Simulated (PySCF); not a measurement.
Gas-phase reaction: 3 SiOCl2 + 3 H2SiO = 4 SiCl + 2 SiH3Cl + 2 O3

Computed with PySCF (xtb for GFN2) and rigid-rotor harmonic-oscillator thermochemistry at 1 bar. † marks an energy on the PBE0/def2-TZVP geometry and frequencies; other levels use their own. MP2 freezes the core. Open shells (unrestricted): SiCl (multiplicity 2, electronic degeneracy 4); the rest are closed-shell singlets. GFN2 has no spin-polarisation term. Spin-orbit splitting is ignored; it lowers the true energy and changes the entropy of SiCl. SiOCl2, H2SiO: computed as isolated molecules; such fragments, hydroxides, amides, oligomers or adducts are transient or little studied in the gas. MP2 isn't extrapolated to the basis-set limit; its ΔH°(298 K) is 2156.8 kJ in def2-SVP and 2376.9 kJ in def2-TZVPP. The harmonic model lacks anharmonicity and excited electronic states, which grow with temperature; levels with a mode under 35 cm⁻¹ are left out. Strong static correlation: O3.

```csv
level,"ΔE electronic, kJ","ΔH°(298 K), kJ","ΔS°(298 K), J/K","ΔG°(1800 K), kJ"
GFN2-xTB,3147,3128,322,2558
HF/def2-TZVP†,2299,2291,321,1736
MP2/def2-SVP†,2164,2157,321,1602
MP2/def2-TZVPP†,2385,2377,321,1822
r2SCAN/def2-TZVP†,2252,2244,321,1689
```
ΔH° is lowest at MP2/def2-SVP† and highest at GFN2-xTB. No reference value is set beside these.
